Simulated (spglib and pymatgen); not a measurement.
Film: NdInAu, P-62m (No. 189), a = b = 7.8113 Å, c = 4.1516 Å, α = β = 90.00°, γ = 120.00°.

Substrate: Si, Fd-3m, origin choice 1 (No. 227), a = b = c = 5.4437 Å, α = β = γ = 90.00°; face (111).

Task: How well do low-index faces of NdInAu match Si (111)? Give a small common cell within about 3 % in length and 1 % in angle.

Result: Several could match; the one computed here: lattice matching after Zur and McGill, cells up to 250 Å², about 3 % in length and 1 % in angle, strain as put on the film; geometry alone, chemistry at the interface ignored.

```
film face  film meshes  substrate meshes  area (Å²)  side 1 (Å)  side 2 (Å)  angle (°)  strain 1 (%)  strain 2 (%)
---------  -----------  ----------------  ---------  ----------  ----------  ---------  ------------  ------------
(001)                1                 4       51.3        7.70        7.70       60.0          -1.4          -1.4
(100)             none                 –          –           –           –          –             –             –
(110)             none                 –          –           –           –          –             –             –
(101)             none                 –          –           –           –          –             –             –
```

Si: Structure: Materials Project mp-149, relaxed with DFT.

Coordinates from mp-621362 of the Materials Project (computed, not measured). Analysis: spglib and pymatgen, 0.01 Å.
